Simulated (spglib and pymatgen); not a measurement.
# SeO2 in P4₂/mbc

```cif
data_O16Se8
_chemical_formula_sum 'Se8 O16'
_space_group_name_H-M_alt 'P42/mbc'
_space_group_IT_number 135
_space_group_name_Hall '-P 4c 2ab'
_cell_length_a 8.37186
_cell_length_b 8.37186
_cell_length_c 5.08260
_cell_angle_alpha 90.000
_cell_angle_beta 90.000
_cell_angle_gamma 90.000
loop_
_atom_site_label
_atom_site_type_symbol
_atom_site_symmetry_multiplicity
_atom_site_Wyckoff_symbol
_atom_site_fract_x
_atom_site_fract_y
_atom_site_fract_z
_atom_site_occupancy
Se1 Se 8 h 0.13536 0.20741 0.00000 1
O1 O 8 h 0.17377 0.05724 0.50000 1
O2 O 8 g 0.13909 0.36091 0.25000 1
```

Decompose the zone-centre vibrations into irreducible representations and say which are IR or Raman active.

Point group 4/mmm, 24 atoms in the primitive cell, 72 modes. Γ = 5A1g + 6A2g + 6B1g + 5B2g + 7Eg + 3A1u + 4A2u + 4B1u + 3B2u + 11Eu. Acoustic: A2u + Eu. IR active: 3A2u + 10Eu. Raman active: 5A1g + 6B1g + 5B2g + 7Eg. Silent: 6A2g + 3A1u + 4B1u + 3B2u. (Labels as in phonopy's character tables, standard setting.)

The structure is the DFT-relaxed one (GGA, GGA+U or r2SCAN) of Materials Project entry mp-726. By spglib and pymatgen, symprec 0.01 Å.
